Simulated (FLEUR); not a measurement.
## Fe2/Cr2/Fe2 (001) trilayer: parallel and opposed starts

The cell holds 6 atoms: 4 Fe and 2 Cr. Its edges and angles: a = 2.866 Å, b = 2.866 Å, c = 21.165 Å, α = 90.0°, β = 90.0°, γ = 90.0°. layers at typed spacings, unrelaxed. Vacuum lies along c.

```
method                   : PBE; all-electron FLAPW film, Dirac cores, scalar-relativistic bands
program                  : FLEUR MaX-R8.1
settings of one run      : kmax 3.68 1/bohr, gmax 11 1/bohr, muffin tin radii Fe: 2.23, Cr: 2.23 bohr, lmax Fe: [8, 6], Cr: [8, 6], hist occupations, smearing width 0.05 eV, mixer Anderson, mixing 0.03, max iterations 170, stop 1.00e-5 me/bohr³, film mode on, collinear spin, 20×20×1 k-mesh, value 2, mesh matched on, starting moments 2.8 2.8 0 0 -2.8 -2.8 μB
cost                     : 2 runs, 35 min in all on 4 MPI ranks of Arm Neoverse V1, shared host (the runs of this entry)
notes                    : Only 2 starts were tried; other patterns of signs, canted and longer-period orders were not.
lowest state found       : antiferromagnetic (initial antiferro ++--)
largest site spin moment : 2.91 μB
next finished state      : ferromagnetic, with opposed induced moments, 2.21 meV a seeded atom higher
```

The lowest state found is antiferromagnetic, reached from the start antiferro ++--, with moments up to 2.91 μB. The two lowest states lie so close that the mesh, the functional or spin–orbit coupling could swap them.

[Logs and program files are shortened in this print: banners, set-up blocks, solver, clock and traceback lines can be left out without a mark of their own.]

[Logs are printed without paths, hosts, clocks, repeated set-up lines and the standing remarks that a program may print on its own settings, such as how far it seeks lower states.]

[Hosts, paths, dates, database ids (printed as entryN), source tags and the programs' standing remarks are cut or masked in the printed files.]

[Where a cell is said to come from a database of computed structures, the database is the Materials Project.]
